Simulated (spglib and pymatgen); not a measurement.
```
CELL_PARAMETERS angstrom
      2.18973    -9.26090     0.00000
      2.18973     9.26090     0.00000
      0.00000     0.00000     6.86656
ATOMIC_POSITIONS crystal
  Li 0.80843 0.19157 0.43856
  Li 0.19157 0.80843 0.56144
  Li 0.19157 0.80843 0.93856
  Li 0.80843 0.19157 0.06144
  Sm 0.55290 0.44710 0.75000
  Sm 0.44710 0.55290 0.25000
  Sm 0.34262 0.65738 0.75000
  Sm 0.65738 0.34262 0.25000
  Ge 0.93777 0.06223 0.93336
  Ge 0.06223 0.93777 0.06664
  Ge 0.06223 0.93777 0.43336
  Ge 0.93777 0.06223 0.56664
  Ge 0.72045 0.27955 0.75000
  Ge 0.27955 0.72045 0.25000
```

Q: Give the reciprocal lattice vectors (with 2π) and the volume of the Brillouin zone.

A: rows in 1/Å:
```
 1.4347  -0.3392   0.0000
 1.4347   0.3392   0.0000
 0.0000   0.0000   0.9150
```

Zone volume 0.8907 Å⁻³.

Q: Reduce the Γ-centred 8×8×5 Monkhorst–Pack mesh by symmetry and time reversal: how many points are left?

A: 63 of 320.

Structure: Materials Project mp-1104144, relaxed with DFT. By spglib and pymatgen, symprec 0.01 Å.
